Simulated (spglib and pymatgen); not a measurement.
In5CuTe8: monoclinic, a = 8.8411 Å, b = 12.5281 Å, c = 8.8464 Å, α = 90.00°, β = 90.06°, γ = 90.00°.

Q: Give the spacings of the planes (3 3 -1) and (2 -1 3) and the angle between them.

A: d(3 3 -1) = 2.324 Å, d(2 -1 3) = 2.406 Å, angle between normals 83.8°; both lie in the zone [8 -11 -9].

Q: Compute d for (3 -1 0) and (3 -1 2) and their interplanar angle.

A: d(3 -1 0) = 2.869 Å, d(3 -1 2) = 2.406 Å, angle between normals 32.9°; both lie in the zone [-1 -3 0].

Q: Give the spacings of the planes (-1 3 1) and (2 2 -1) and the angle between them.

A: d(-1 3 1) = 3.473 Å, d(2 2 -1) = 3.345 Å, angle between normals 90.1°; both lie in the zone [-5 1 -8].

The structure is the DFT-relaxed one (GGA, GGA+U or r2SCAN) of Materials Project entry mp-1224528. Worked out with spglib and pymatgen to 0.01 Å.
